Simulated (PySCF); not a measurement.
Stepwise substitution at one centre (Sn Br-C2H5). All species are isolated molecules in the gas phase. One relaxed conformer stands for each flexible species; it need not be the lowest. Strings in code marks are SMILES.

Method: PySCF with B3LYP-D3(BJ)/def2-TZVP // B3LYP-D3(BJ)/def2-SVP. All candidates: neutral, multiplicity 1. B3LYP has the VWN-RPA correlation part, as in Gaussian. Excitations are Tamm–Dancoff values on a coarser integration grid. The basis has no diffuse functions, so Rydberg states are missing or too high.

```json
{
 "LUMO": "-1.66 eV",
 "HOMO": "-7.47 eV",
 "S1 excitation (TDA)": "5.10 eV"
}
```

Question: Which member has these values?
A) `C[CH2][Sn]([Br])([Br])[Br]` (C–C–Sn–Br torsion 60°)
B) `[Br][Sn]([Br])([Br])[Br]`
C) `C[CH2][Sn]([Br])([Br])[CH2]C` (C–C–Sn–Br torsion 165°, Br–Sn–C–C torsion -58°)

Answer: C, `C[CH2][Sn]([Br])([Br])[CH2]C` (C–C–Sn–Br torsion 165°, Br–Sn–C–C torsion -58°). The others give `C[CH2][Sn]([Br])([Br])[Br]` (C–C–Sn–Br torsion 60°): -2.95 eV, -8.11 eV, 4.24 eV; `[Br][Sn]([Br])([Br])[Br]`: -4.09 eV, -8.64 eV, 3.61 eV
